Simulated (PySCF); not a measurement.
Heteroatom series: benzo-fused heterole. Gas-phase values, no solvent. Strings in code marks are SMILES.

The adiabatic ionisation energy (no zero-point term) from two functionals at the same geometries (PBE0-D3(BJ)/def2-SVP), both in PySCF: PBE-D3(BJ)/def2-TZVP and ωB97X-D3(BJ)/def2-TZVP. 

```json
[
 {"species": "E = O (`c1ccc2occc2c1`)", "PBE-D3(BJ)/def2-TZVP (eV)": "8.03", "ωB97X-D3(BJ)/def2-TZVP (eV)": "8.22"},
 {"species": "E = [Se] (`c1ccc2[se]ccc2c1`)", "PBE-D3(BJ)/def2-TZVP (eV)": "7.73", "ωB97X-D3(BJ)/def2-TZVP (eV)": "8.05"},
 {"species": "E = [AlH] (`[CH]1=Cc2cccc[c]2[AlH]1`)", "PBE-D3(BJ)/def2-TZVP (eV)": "7.89", "ωB97X-D3(BJ)/def2-TZVP (eV)": "8.04"},
 {"species": "E = [GaH] (`c1cccc2[c]1[GaH][CH]=C2`)", "PBE-D3(BJ)/def2-TZVP (eV)": "7.88", "ωB97X-D3(BJ)/def2-TZVP (eV)": "8.03"}
]
```

Over these rows, drawn at random from the members with no instability flagged (it was tested for open shells, ions and some series alone), PBE minus ωB97X-D3(BJ): mean -0.20 eV, from -0.32 eV to -0.15 eV.
